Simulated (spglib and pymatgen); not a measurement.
Space group Fm-3m (No. 225); a = b = c = 8.4046 Å, α = β = γ = 90.00°

```csv
atom,site,symmetry,x,y,z
K,8c,-43m,0.2500,0.2500,0.2500
Na,4b,m-3m,0.5000,0.5000,0.5000
Ga,4a,m-3m,0.0000,0.0000,0.0000
F,24e,4m.m,0.0000,0.0000,0.2293
```

Problem. List the strongest reflections for Ag Kα radiation (λ = 0.560885 Å).

Solution. Simulated powder pattern, Ag Kα, λ = 0.560885 Å (kinematic, ideal powder, no thermal factors, no anomalous dispersion; the 30 strongest lines at most, above 1 %, up to 2θ = 30°):

```tsv
2θ (°)	d (Å)	I/Imax (%)	hkl
6.63	4.852	45	(111)
7.65	4.202	18	(200)
10.83	2.971	100	(220)
12.71	2.534	13	(311)
13.28	2.426	18	(222)
15.34	2.101	80	(400)
16.73	1.928	2.2	(331)
17.16	1.879	8.2	(420)
18.82	1.716	41	(422)
19.97	1.617	12	(511)+(333)
21.76	1.486	48	(440)
22.77	1.421	9.5	(531)
23.10	1.401	3.9	(442)+(600)
24.37	1.329	22	(620)
25.28	1.282	1.9	(533)
25.58	1.267	2.8	(622)
26.73	1.213	15	(444)
27.57	1.177	6.2	(551)+(711)
27.85	1.166	1.9	(640)
28.92	1.123	23	(642)
29.70	1.094	3.4	(553)+(731)
```

Coordinates from mp-1111106 of the Materials Project (computed, not measured). Worked out with spglib and pymatgen to 0.01 Å.
